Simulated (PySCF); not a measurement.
Gas-phase reaction: 3 C₄H₈ (cis-2-butene) = 2 C₃H₄ (allene) + 2 C₃H₈

Energies from PySCF (xtb for GFN2), thermal terms from the rigid-rotor harmonic-oscillator model, ideal gas at 1 bar. 'Table' is the NASA 1993 thermochemical table (part measured, part estimated). † marks an energy on the PBE0/def2-TZVP geometry and frequencies; other levels use their own. MP2 freezes the core. 6-31G* has spherical d functions here. All species are closed-shell singlets. B3LYP is the form with VWN-RPA correlation. MP2 isn't extrapolated to the basis-set limit. The table's entry may be an old estimate for C₄H₈ (cis-2-butene) (not checked at source).

| level | ΔH°(298 K), kJ |
|---|---|
| table | 194.7 |
| B3LYP/6-31G* | 170.4 |
| GFN2-xTB | 191.1 |
| HF/6-31G* | 176.6 |
| HF/def2-TZVP† | 162.6 |
| MP2/def2-SVP† | … |
| PBE/def2-SVP | 189.8 |
| PBE/def2-TZVP† | … |
| PBE0/def2-TZVP | 185.6 |
| ωB97M-V/def2-TZVP† | … |
| ωB97X-V/def2-TZVP† | … |

Q: What belongs in the gaps?

A: 
- MP2/def2-SVP†, ΔH°(298 K), kJ: 205.8
- PBE/def2-TZVP†, ΔH°(298 K), kJ: 168.4
- ωB97M-V/def2-TZVP†, ΔH°(298 K), kJ: 179.0
- ωB97X-V/def2-TZVP†, ΔH°(298 K), kJ: 189.5
